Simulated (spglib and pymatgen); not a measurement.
Space group R-3, hexagonal axes (No. 148); a = b = 8.853 Å, c = 24.148 Å, α = β = 90.00°, γ = 120.00°

```json
[
 {"atom": "Ba", "site": "3a", "symmetry": "-3.", "x": "0.0000", "y": "0.0000", "z": "0.0000"},
 {"atom": "Zr", "site": "6c", "symmetry": "3.", "x": "0.0000", "y": "0.0000", "z": "0.3545"},
 {"atom": "Zr", "site": "6c", "symmetry": "3.", "x": "0.0000", "y": "0.0000", "z": "0.1510"},
 {"atom": "P", "site": "18f", "symmetry": "1", "x": "0.3782", "y": "0.0496", "z": "0.0816"},
 {"atom": "O", "site": "18f", "symmetry": "1", "x": "0.4489", "y": "0.1744", "z": "0.0315"},
 {"atom": "O", "site": "18f", "symmetry": "1", "x": "0.1809", "y": "0.1998", "z": "0.1988"},
 {"atom": "O", "site": "18f", "symmetry": "1", "x": "0.1877", "y": "0.0079", "z": "0.0922"},
 {"atom": "O", "site": "18f", "symmetry": "1", "x": "0.0456", "y": "0.2131", "z": "0.4022"}
]
```

Primitive lattice vectors (Å):
```
 4.4266   2.5557   8.0493
-4.4266   2.5557   8.0493
 0.0000  -5.1114   8.0493
```

Task: Give the reciprocal lattice vectors (with 2π) and the volume of the Brillouin zone.

Result: rows in 1/Å:
```
 0.7097   0.4097   0.2602
-0.7097   0.4097   0.2602
 0.0000  -0.8195   0.2602
```

Zone volume 0.4540 Å⁻³.

Task: Reduce the Γ-centred 6×6×6 Monkhorst–Pack mesh by symmetry and time reversal: how many points are left?

Result: 40 of 216.

Structure: Materials Project mp-560308, relaxed with DFT. Worked out with spglib and pymatgen to 0.01 Å.
